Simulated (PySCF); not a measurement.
Gas-phase reaction: (H₂SiO)₃ + 3 SiH₂ = 6 SiH + 3 H₂O

Computed with PySCF and rigid-rotor harmonic-oscillator thermochemistry at 1 bar. † marks an energy on the PBE0/def2-TZVP geometry and frequencies; other levels use their own. MP2 freezes the core. 6-31G* has spherical d functions here. Open shells (unrestricted): SiH (multiplicity 2); the rest are closed-shell singlets. Spin-orbit splitting is ignored; it lowers the true energy and changes the entropy of SiH. B3LYP is the form with VWN-RPA correlation. (H₂SiO)₃: computed as isolated molecules; such fragments, hydroxides, amides, oligomers or adducts are transient or little studied in the gas. MP2 isn't extrapolated to the basis-set limit.

```
level               ΔH°(298 K), kJ
------------------  --------------
B3LYP/6-31G*                  1836
B3LYP/def2-TZVP†              1832
HF/6-31G*                     1649
MP2/def2-SVP†           (withheld)
ωB97X-V/def2-TZVP†      (withheld)
```

Q: Complete the blanks.

A: 
- MP2/def2-SVP†, ΔH°(298 K), kJ: 1826
- ωB97X-V/def2-TZVP†, ΔH°(298 K), kJ: 1967
